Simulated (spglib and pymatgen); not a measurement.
Simulated powder pattern, Cu Kα, λ = 1.54184 Å (kinematic, ideal powder, no thermal factors, no anomalous dispersion; the 14 strongest lines at most, above 1 %, up to 2θ = 90°):

```
2θ (°)  I/Imax (%)
------  ----------
30.71          100
32.99           37
40.40           11
47.35           17
53.11           24
57.50           35
63.96           12
67.49           11
69.20          5.5
77.60          7.4
78.82          6.6
83.31          5.8
86.54           12
87.36          1.5
```

Task: Pick the candidate that matches the pattern.
A) KHoO2, R-3m, hexagonal axes (No. 166), a = b = 3.4312 Å, c = 18.5719 Å, α = β = 90.00°, γ = 120.00°
B) HoClO, P4/nmm, origin choice 1 (No. 129), a = b = 3.8510 Å, c = 6.6922 Å, α = β = γ = 90.00°
C) Ho2BiO2, I4/mmm (No. 139), a = b = 3.8398 Å, c = 13.3948 Å, α = β = γ = 90.00°
D) FeBiO3, R3c, hexagonal axes (No. 161), a = b = 5.5881 Å, c = 13.9072 Å, α = β = 90.00°, γ = 120.00°

Result: C, Ho2BiO2, I4/mmm (No. 139), a = b = 3.8398 Å, c = 13.3948 Å, α = β = γ = 90.00°

Other candidates: FeBiO3, DFT-relaxed, Materials Project mp-23501; KHoO2, DFT-relaxed, Materials Project mp-754883; HoClO, DFT-relaxed, Materials Project mp-29731.

Structure: Materials Project mp-1067937, relaxed with DFT. (spglib and pymatgen; tolerance 0.01 Å.)
